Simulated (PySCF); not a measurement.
H$_{4}$Al$_{2}$Cl$_{2}$, singlet, at a GFN2-xTB geometry (such geometries of metal compounds can be far from the true shape); DF-SVWN5/aug-cc-pVDZ (PySCF).

Here is a job for PySCF.
```python
from pyscf import gto, scf, dft
import numpy

mol = gto.M(
    atom='''
Al    1.55620752   -0.01473727    0.00364963
Al   -1.55620752    0.01473727   -0.00364963
Cl    0.01456879    1.54563243    0.02913942
H     2.25190098   -0.04718921    1.37716227
H     2.25882487    0.00447267   -1.36658368
Cl   -0.01456879   -1.54563243   -0.02913942
H    -2.25882487   -0.00447267    1.36658368
H    -2.25190098    0.04718921   -1.37716227
''',
    basis='aug-cc-pvdz',
    verbose=4,
)
print('smallest overlap eigenvalue', numpy.linalg.eigvalsh(mol.intor('int1e_ovlp'))[0])

mf = dft.RKS(mol)
mf.xc = 'lda,vwn'
mf = mf.density_fit(auxbasis='def2-universal-jkfit')
mf = scf.addons.remove_linear_dep_(mf, threshold=1e-3, lindep=1e-3)
mf.kernel()
mf.analyze()
```

Predict the main parts of the log of this PySCF run.


```
PySCF version 2.14.0

[INPUT] verbose = 4
[INPUT] num. atoms = 8
[INPUT] num. electrons = 64
[INPUT] charge = 0
[INPUT] spin (= nelec alpha-beta = 2S) = 0
[INPUT] symmetry False subgroup None
[INPUT] Mole.unit = angstrom
[INPUT] Symbol           X                Y                Z      unit          X                Y                Z       unit  Magmom
[...]
nuclear repulsion = 340.448349984325
number of shells = 52
number of NR pGTOs = 244
number of NR cGTOs = 144
basis = aug-cc-pvdz
ecp = {}
input.py:23: DeprecationWarning: remove_linear_dep_ is deprecated and will be removed in a future release. Linear dependency handling is now built into the SCF procedure by default. Linear dependency removal can be controlled using the following settings:
  pyscf.scf.hf.remove_overlap_zero_eigenvalue = True
  pyscf.scf.hf.overlap_zero_eigenvalue_threshold = 1e-6

  mf = scf.addons.remove_linear_dep_(mf, threshold=1e-3, lindep=1e-3)
smallest overlap eigenvalue 0.00028336036664172417
Applying remove_linear_dep_ on SCF object.
Using canonical orthogonalization with threshold 0.001

******** <class 'pyscf.df.df_jk.DFRKS'> ********
method = DFRKS
initial guess = minao
damping factor = 0
level_shift factor = 0
DIIS = <class 'pyscf.scf.diis.CDIIS'>
diis_start_cycle = 1
diis_space = 8
diis_damp = 0
SCF conv_tol = 1e-09
SCF conv_tol_grad = None
SCF max_cycles = 50
direct_scf = False
XC library pyscf.dft.libxc version 7.1.2
    S. Lehtola, C. Steigemann, M. J. T. Oliveira, and M. A. L. Marques,  SoftwareX 7, 1–5 (2018)
XC functionals = lda,vwn
    P. A. M. Dirac,  Math. Proc. Cambridge Philos. Soc. 26, 376 (1930)
    F. Bloch,  Z. Phys. 57, 545 (1929)
    S. H. Vosko, L. Wilk, and M. Nusair,  Can. J. Phys. 58, 1200 (1980)
radial grids:
    Treutler-Ahlrichs [JCP 102, 346 (1995); DOI:10.1063/1.469408] (M4) radial grids

becke partition: Becke, JCP 88, 2547 (1988); DOI:10.1063/1.454033
pruning grids: <function nwchem_prune>
grids dens level: 3
symmetrized grids: False
atomic radii adjust function: <function treutler_atomic_radii_adjust>
small_rho_cutoff = 0
Set gradient conv threshold to 3.16228e-05
Initial guess from minao.
tot grids = 115352
init E= -1402.9537263317
[...]
cycle= 1 E= -1402.65630420555  delta_E= 0.297  |g|= 0.253  |ddm|=  2.6
[...]
cycle= 2 E= -1402.66678396467  delta_E= -0.0105  |g|= 0.195  |ddm|= 0.588
[...]
cycle= 3 E= -1402.67736691954  delta_E= -0.0106  |g|= 0.0451  |ddm|= 0.259
[...]
cycle= 4 E= -1402.67802919823  delta_E= -0.000662  |g|= 0.00539  |ddm|= 0.0477
[...]
cycle= 5 E= -1402.67803625316  delta_E= -7.05e-06  |g|= 0.00341  |ddm|= 0.00826
[...]
cycle= 6 E= -1402.67803531062  delta_E= 9.43e-07  |g|= 0.00371  |ddm|= 0.00244
[...]
cycle= 7 E= -1402.67803534117  delta_E= -3.06e-08  |g|= 0.00369  |ddm|= 9.52e-05
[...]
cycle= 8 E= -1402.67803536254  delta_E= -2.14e-08  |g|= 0.00369  |ddm|= 5.82e-05
[...]
cycle= 9 E= -1402.67803532077  delta_E= 4.18e-08  |g|= 0.00374  |ddm|= 0.000292
[...]
cycle= 10 E= -1402.6780354753  delta_E= -1.55e-07  |g|= 0.00369  |ddm|= 0.000379
[...]
cycle= 11 E= -1402.67803558348  delta_E= -1.08e-07  |g|= 0.00363  |ddm|= 0.000121
[...]
cycle= 12 E= -1402.67803520981  delta_E= 3.74e-07  |g|= 0.00373  |ddm|= 0.000427
[...]
cycle= 13 E= -1402.67803763119  delta_E= -2.42e-06  |g|= 0.00273  |ddm|= 0.0025
[...]
cycle= 14 E= -1402.67803586122  delta_E= 1.77e-06  |g|= 0.00354  |ddm|= 0.00229
[...]
cycle= 15 E= -1402.67803560141  delta_E= 2.6e-07  |g|= 0.00361  |ddm|= 0.00123
[...]
cycle= 16 E= -1402.6780351238  delta_E= 4.78e-07  |g|= 0.0038  |ddm|= 0.000781
[...]
cycle= 17 E= -1402.67803551658  delta_E= -3.93e-07  |g|= 0.00366  |ddm|= 0.000845
[...]
cycle= 18 E= -1402.67803542238  delta_E= 9.42e-08  |g|= 0.00353  |ddm|= 0.00173
[...]
cycle= 19 E= -1402.67803704838  delta_E= -1.63e-06  |g|= 0.00254  |ddm|= 0.00418
[...]
cycle= 20 E= -1402.6780349085  delta_E= 2.14e-06  |g|= 0.00389  |ddm|= 0.00383
[...]
cycle= 21 E= -1402.67803586044  delta_E= -9.52e-07  |g|= 0.00353  |ddm|= 0.000623
[...]
cycle= 22 E= -1402.67803752988  delta_E= -1.67e-06  |g|= 0.00274  |ddm|= 0.00344
[...]
cycle= 23 E= -1402.67803533646  delta_E= 2.19e-06  |g|= 0.00376  |ddm|= 0.00405
[...]
cycle= 24 E= -1402.6780350305  delta_E= 3.06e-07  |g|= 0.00382  |ddm|= 0.00144
[...]
cycle= 25 E= -1402.67803512987  delta_E= -9.94e-08  |g|= 0.00383  |ddm|= 0.000845
[...]
cycle= 26 E= -1402.67803461381  delta_E= 5.16e-07  |g|= 0.00403  |ddm|= 0.00123
[...]
cycle= 27 E= -1402.67803381034  delta_E= 8.03e-07  |g|= 0.0042  |ddm|= 0.00221
[...]
cycle= 28 E= -1402.67803482028  delta_E= -1.01e-06  |g|= 0.00357  |ddm|= 0.00289
[...]
cycle= 29 E= -1402.67803506663  delta_E= -2.46e-07  |g|= 0.00379  |ddm|= 0.00268
[...]
cycle= 30 E= -1402.67803609321  delta_E= -1.03e-06  |g|= 0.00329  |ddm|= 0.00312
[...]
cycle= 31 E= -1402.6780373383  delta_E= -1.25e-06  |g|= 0.00256  |ddm|= 0.00632
[...]
cycle= 32 E= -1402.67803524624  delta_E= 2.09e-06  |g|= 0.00379  |ddm|= 0.00618
[...]
cycle= 33 E= -1402.67803438935  delta_E= 8.57e-07  |g|= 0.00408  |ddm|= 0.002
[...]
cycle= 34 E= -1402.67803472582  delta_E= -3.36e-07  |g|= 0.00383  |ddm|= 0.00253
[...]
cycle= 35 E= -1402.67803443566  delta_E= 2.9e-07  |g|= 0.00414  |ddm|= 0.00266
[...]
cycle= 36 E= -1402.67803517279  delta_E= -7.37e-07  |g|= 0.00381  |ddm|= 0.00127
[...]
cycle= 37 E= -1402.67803453197  delta_E= 6.41e-07  |g|= 0.004  |ddm|= 0.00133
[...]
cycle= 38 E= -1402.67803471268  delta_E= -1.81e-07  |g|= 0.00393  |ddm|= 0.00173
[...]
cycle= 39 E= -1402.67803560283  delta_E= -8.9e-07  |g|= 0.00355  |ddm|= 0.00234
[...]
cycle= 40 E= -1402.67803717765  delta_E= -1.57e-06  |g|= 0.0027  |ddm|= 0.00636
[...]
cycle= 41 E= -1402.67803457316  delta_E= 2.6e-06  |g|= 0.00402  |ddm|= 0.00566
[...]
cycle= 42 E= -1402.67803472479  delta_E= -1.52e-07  |g|= 0.00388  |ddm|= 0.00255
[...]
cycle= 43 E= -1402.67803374732  delta_E= 9.77e-07  |g|= 0.00426  |ddm|= 0.0023
[...]
cycle= 44 E= -1402.678034833  delta_E= -1.09e-06  |g|= 0.00385  |ddm|= 0.00186
[...]
cycle= 45 E= -1402.6780347717  delta_E= 6.13e-08  |g|= 0.00386  |ddm|= 0.000357
[...]
cycle= 46 E= -1402.67803576502  delta_E= -9.93e-07  |g|= 0.00328  |ddm|= 0.0017
[...]
cycle= 47 E= -1402.67803440904  delta_E= 1.36e-06  |g|= 0.00402  |ddm|= 0.00258
[...]
cycle= 48 E= -1402.67803498215  delta_E= -5.73e-07  |g|= 0.00389  |ddm|= 0.00224
[...]
cycle= 49 E= -1402.67803689058  delta_E= -1.91e-06  |g|= 0.00282  |ddm|= 0.00638
[...]
cycle= 50 E= -1402.67803440065  delta_E= 2.49e-06  |g|= 0.00417  |ddm|= 0.00577
SCF not converged.
SCF energy = -1402.67803440065
**** SCF Summaries ****
Total Energy =                       -1402.678034400649040
Nuclear Repulsion Energy =             340.448349984324807
One-electron Energy =                -2625.077252885848793
Two-electron Energy =                  881.950868500875004
Two-electron Coulomb Energy =          972.195970672809381
DFT Exchange-Correlation Energy =      -90.245102171934363
HOMO-LUMO gap [eV] =                     5.101560668596935
**** MO energy ****
[...]
 ** Mulliken pop on meta-lowdin orthogonal AOs  **
 ** Mulliken pop  **
 ** Mulliken atomic charges  **
charge of    0Al =      0.37386
charge of    1Al =      0.37417
charge of    2Cl =     -0.16520
charge of    3H =     -0.10461
charge of    4H =     -0.10456
charge of    5Cl =     -0.16443
charge of    6H =     -0.10462
charge of    7H =     -0.10461
Dipole moment(X, Y, Z, Debye): -0.00436, -0.00753, -0.00124
```

Convergence was not reached.
